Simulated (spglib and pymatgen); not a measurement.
Simulated powder pattern, Fe Kα, λ = 1.93735 Å (kinematic, ideal powder, no thermal factors, no anomalous dispersion; the 14 strongest lines at most, above 1 %, up to 2θ = 90°):

```csv
2θ (°),I/Imax (%)
36.05,22
47.09,100
56.41,63
68.79,20
72.66,14
76.46,10.0
80.19,16
87.55,3.1
```

### Question
To which candidate does the pattern belong?
A. TiAl3, I4/mmm (No. 139), a = b = 3.8222 Å, c = 8.5613 Å, α = β = γ = 90.00°
B. TiTe2, P-3m1 (No. 164), a = b = 3.8242 Å, c = 6.7183 Å, α = β = 90.00°, γ = 120.00°
C. Ti4As3, I-43d (No. 220), a = b = c = 7.6689 Å, α = β = γ = 90.00°
D. AlAs, F-43m (No. 216), a = b = c = 5.6758 Å, α = β = γ = 90.00°

### Answer
C, Ti4As3, I-43d (No. 220), a = b = c = 7.6689 Å, α = β = γ = 90.00°

Other candidates: TiTe2, DFT-relaxed, Materials Project mp-1907; TiAl3, DFT-relaxed, Materials Project mp-542915; AlAs, DFT-relaxed, Materials Project mp-2172.

The structure is the DFT-relaxed one (GGA, GGA+U or r2SCAN) of Materials Project entry mp-567082. Worked out with spglib and pymatgen to 0.01 Å.
